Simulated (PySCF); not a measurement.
# From computed data to an observable: chemical shift, span and skew from a shielding tensor

Si(H)2(Cl)(OH) (ClH3OSi), SMILES O[SiH2]Cl. Atoms are numbered in the order given.

```xyz
6

Si    -0.0679    -0.7310    -0.1746
O      1.5272    -0.7180    -0.5310
Cl    -0.7220     1.1304     0.4118
H     -0.7599    -1.1041    -1.4201
H     -0.3811    -1.6452     0.9465
H      2.1491    -0.4890     0.1653
```

Coordinates come from a r2SCAN-D4/def2-TZVP optimisation. Other conformers were not sampled.

GIAO shieldings from PBE0/pcSseg-2 run with PySCF, non-relativistic, no solvent. The symmetric part of the tensor of Si1 has the principal values 328.7, 351.3, 394.3 ppm. The same nucleus in TMS has σ = 341.9 ppm at this level (PySCF, at its B3LYP-D3(BJ)/def2-TZVP geometry). Without spin–orbit terms, shifts of atoms bonded to Cl or Br come out too high.

Problem. Work out the isotropic shielding, the ²⁹Si shift against TMS, the span and the skew.

Solution. 
σ(iso) = (σ11 + σ22 + σ33)/3 = 358.1 ppm. δ = σ(ref) − σ(iso) = 341.9 − (358.1) = -16.2 ppm.
Span Ω = σ33 − σ11 = 65.6 ppm. Skew κ = 3(σ(iso) − σ22)/Ω = 0.31. Tumbling in solution averages the tensor to δ; in a static solid the shielding alone would spread this spin-1/2 line over Ω.
